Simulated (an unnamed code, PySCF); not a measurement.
Reaction (SMILES): COB(OC)N(C)C + 2 B (BH3) + 2 N (NH3) + 2 O (H2O) -> BN (BNH4) + 2 BO (H3BO) [borinic acid] + 2 CN (CH5N) [methanamine] + 2 CO (CH4O) [methanol]
Structures are relaxed separately at B3LYP-D3(BJ)/def2-TZVP in the unnamed code, one conformer each, not searched for the lowest. Frequencies are from the unnamed code or PySCF.

Quantity: bond separation energy (0 K, with B3LYP-D3(BJ) harmonic zero-point energies), in kcal/mol. Correlated levels leave the core frozen unless marked. Spin-orbit coupling is left out. No relativistic terms. CBS marks a two-point X^-3 extrapolation of the correlation energy; Hartree-Fock from the larger set. The bracket is a focal-point correction in the basis named.

RI-MP2/CBS(cc-pVTZ,cc-pVQZ)+[CCSD(T)-MP2]/cc-pVTZ (unnamed code) gives -5.9 kcal/mol.

**Question.** Another calculation gave -10.0 kcal/mol. Which level was it?
A) HSE06/def2-TZVPD (unnamed code)
B) BLYP/def2-TZVPD (unnamed code)
C) SVWN5/def2-TZVPD (unnamed code)
D) PBE-QIDH/def2-TZVPD (unnamed code)

**Answer.** C, SVWN5/def2-TZVPD (unnamed code). The others give -7.1 (PBE-QIDH), -17.2 (BLYP), -12.5 (HSE06) kcal/mol.
